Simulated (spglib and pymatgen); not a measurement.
TiAlPt in P6₃/mmc

Space group P6₃/mmc (No. 194); a = b = 4.4168 Å, c = 5.4077 Å, α = β = 90.00°, γ = 120.00°

```tsv
atom	site	symmetry	x	y	z
Ti	2a	-3m.	0.0000	0.0000	0.0000
Al	2c	-6m2	0.3333	0.6667	0.2500
Pt	2d	-6m2	0.6667	0.3333	0.2500
```

Problem. Expand the sites to the full conventional cell.

Solution. 6 atoms, in fractional coordinates:

| atom | x | y | z |
|---|---|---|---|
| Ti | 0.0000 | 0.0000 | 0.0000 |
| Ti | 0.0000 | 0.0000 | 0.5000 |
| Al | 0.3333 | 0.6667 | 0.2500 |
| Al | 0.6667 | 0.3333 | 0.7500 |
| Pt | 0.3333 | 0.6667 | 0.7500 |
| Pt | 0.6667 | 0.3333 | 0.2500 |

Structure: Materials Project mp-570713, relaxed with DFT. Worked out with spglib and pymatgen to 0.01 Å.
